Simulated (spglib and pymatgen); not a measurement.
Space group P2₁/m (No. 11); a = 9.980 Å, b = 4.094 Å, c = 13.069 Å, α = 90.00°, β = 105.06°, γ = 90.00°

```csv
atom,site,symmetry,x,y,z
Y,2e,m,0.4555,0.7500,0.1268
Y,2e,m,0.0394,0.2500,0.8792
Y,2e,m,0.8817,0.2500,0.3618
Y,2e,m,0.3765,0.2500,0.3860
Se,2e,m,0.2425,0.7500,0.2346
Se,2e,m,0.6715,0.7500,0.0186
Se,2e,m,0.5853,0.2500,0.2701
Se,2e,m,0.1603,0.2500,0.4878
F,2e,m,0.1002,0.2500,0.7091
F,2e,m,0.5518,0.2500,0.5438
F,2e,m,0.9321,0.2500,0.2033
F,2e,m,0.9848,0.2500,0.0393
```

### Question
Decompose the zone-centre vibrations into irreducible representations and say which are IR or Raman active.

### Answer
Point group 2/m, 24 atoms in the primitive cell, 72 modes. Γ = 24Ag + 12Bg + 12Au + 24Bu. Acoustic: Au + 2Bu. IR active: 11Au + 22Bu. Raman active: 24Ag + 12Bg. Silent: none. (Labels as in phonopy's character tables, standard setting.)

### Question
Which tensor components does the point group allow?

### Answer
- Point group = 2/m
- Centre of inversion = yes
- Chiral (Sohncke) group = no
- Spontaneous polarisation = forbidden
- Dielectric tensor = 4 independent; non-zero ε11, ε22, ε33, ε13
- Piezoelectric tensor = all zero
- Elastic tensor = 13 independent; non-zero C11, C12, C13, C15, C22, C23, C25, C33, C35, C44, C46, C55, C66

(Cartesian frame: b along y, a along x; Voigt indices.)

Coordinates from mp-696195 of the Materials Project (computed, not measured). Worked out with spglib and pymatgen to 0.01 Å.
